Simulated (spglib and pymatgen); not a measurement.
# Ca2ZnGa3: one structure

Space group Cm (No. 8); a = 10.564 Å, b = 4.464 Å, c = 7.329 Å, α = γ = 90.00°, β = 133.60°

```tsv
atom	site	symmetry	x	y	z
Ca	2a	m	0.0419	0.5000	0.7921
Ca	2a	m	0.4568	0.0000	0.2080
Zn	2a	m	0.1669	0.0000	0.6060
Ga	2a	m	0.3400	0.5000	0.3971
Ga	2a	m	0.3348	0.5000	0.7788
Ga	2a	m	0.1596	0.0000	0.2180
```

### Question
Which lines does a powder of this crystal give with neutron radiation (λ = 1.5401 Å)?

### Answer
Simulated powder pattern, neutron, λ = 1.5401 Å (kinematic, ideal powder, no thermal factors, coherent scattering alone; the 30 strongest lines at most, above 1 %, up to 2θ = 90°):

```csv
2θ (°),d (Å),I/Imax (%),hkl
24.26,3.664,14,(-2 0 2)
33.09,2.704,26,(111)
33.19,2.696,21,(-3 1 1)
33.65,2.660,45,(-1 1 2)
33.74,2.654,21,(002)
33.75,2.652,52,(-3 1 2)
33.94,2.639,17,(-4 0 2)
38.58,2.331,24,(-2 0 3)
38.71,2.323,27,(-4 0 3)
40.36,2.232,60,(020)
40.70,2.214,100,(310)
47.84,1.899,13,(112)
48.06,1.891,12,(-5 1 2)
48.54,1.874,20,(-1 1 3)
48.76,1.866,17,(-5 1 3)
53.59,1.708,18,(022)
53.73,1.704,15,(-4 2 2)
57.06,1.612,25,(-2 2 3)
57.16,1.610,28,(-4 2 3)
65.14,1.430,30,(113)
65.50,1.423,33,(-7 1 3)
69.12,1.357,14,(-1 3 2)
69.18,1.356,16,(-3 3 2)
71.95,1.311,29,(-3 1 5)
72.24,1.306,28,(-7 1 5)
73.62,1.285,39,(330)
78.99,1.211,13,(-4 2 5)
79.13,1.209,13,(-6 2 5)
87.25,1.116,19,(040)
88.14,1.107,20,(620)
```

Coordinates from mp-1227660 of the Materials Project (computed, not measured). By spglib and pymatgen, symprec 0.01 Å.
